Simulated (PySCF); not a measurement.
Gas-phase reaction: WF6 + 2 HO2 ⇌ WO2(OH)2 + 6 F

Energies from PySCF (xtb for GFN2), thermal terms from the rigid-rotor harmonic-oscillator model, ideal gas at 1 bar. † marks an energy on the PBE0/def2-TZVP geometry and frequencies; other levels use their own. CCSD(T) freezes the core. Open shells (unrestricted): HO2 (multiplicity 2), F (multiplicity 2, electronic degeneracy 6); the rest are closed-shell singlets. GFN2 has no spin-polarisation term. Spin-orbit splitting is ignored; it lowers the true energy and changes the entropy of F. W: scalar-relativistic def2 core potential, no spin-orbit coupling. No R ln 2 is added for the mirror-image form of WO2(OH)2. CCSD(T) isn't extrapolated to the basis-set limit. The harmonic model lacks anharmonicity and excited electronic states, which grow with temperature; levels with a mode under 35 cm⁻¹ are left out. Warning, large T1 diagnostic: WF6, WO2(OH)2 (CCSD(T)/def2-SVP†). Warning, point group unlike the PBE0 one: WO2(OH)2 (GFN2-xTB).

ΔH° and ΔS° at 298 K: BLYP/def2-TZVP† 1431 kJ, 491 J/K; CCSD(T)/def2-SVP† 1174 kJ, 491 J/K; GFN2-xTB 1888 kJ, 484 J/K; HF/def2-TZVP† 639 kJ, 491 J/K.

Question: With the heat capacities included, give log10 K (1 bar) at 600, 1000, 1200, 1400, 1800 K from BLYP/def2-TZVP†, CCSD(T)/def2-SVP†, GFN2-xTB, HF/def2-TZVP†.

Answer: 
```json
[
 {"T (K)": "600", "BLYP/def2-TZVP†": "-98.6", "CCSD(T)/def2-SVP†": "-76.2", "GFN2-xTB": "-138.8", "HF/def2-TZVP†": "-29.7"},
 {"T (K)": "1000", "BLYP/def2-TZVP†": "-48.3", "CCSD(T)/def2-SVP†": "-34.9", "GFN2-xTB": "-72.6", "HF/def2-TZVP†": "-7.0"},
 {"T (K)": "1200", "BLYP/def2-TZVP†": "-35.7", "CCSD(T)/def2-SVP†": "-24.5", "GFN2-xTB": "-56.1", "HF/def2-TZVP†": "-1.2"},
 {"T (K)": "1400", "BLYP/def2-TZVP†": "-26.7", "CCSD(T)/def2-SVP†": "-17.1", "GFN2-xTB": "-44.2", "HF/def2-TZVP†": "2.9"},
 {"T (K)": "1800", "BLYP/def2-TZVP†": "-14.6", "CCSD(T)/def2-SVP†": "-7.2", "GFN2-xTB": "-28.4", "HF/def2-TZVP†": "8.4"}
]
```
